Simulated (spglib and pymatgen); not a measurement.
Space group P6₃/mmc (No. 194); a = b = 6.763 Å, c = 5.336 Å, α = β = 90.00°, γ = 120.00°

| atom | site | symmetry | x | y | z |
|---|---|---|---|---|---|
| Ce | 6h | mm2 | 0.3614 | 0.1807 | 0.2500 |
| Al | 2c | -6m2 | 0.3333 | 0.6667 | 0.2500 |

Describe the stacking of atomic layers parallel to (001) and the surface mesh of an ideal cut.

Surface mesh 6.763 Å × 6.763 Å, angle 120.0°, area 39.62 Å². The stacking repeats (up to a lateral shift) every 5.336 Å. Layers (atoms within 0.1 Å grouped), per mesh:

| layer | height (Å) | atoms | gap to next (Å) |
|---|---|---|---|
| 1 | 0.00 | Al Ce3 | 2.67 |
| 2 | 2.67 | Al Ce3 | 2.67 |

The structure is the DFT-relaxed one (GGA, GGA+U or r2SCAN) of Materials Project entry mp-21393. Analysis: spglib and pymatgen, 0.01 Å.
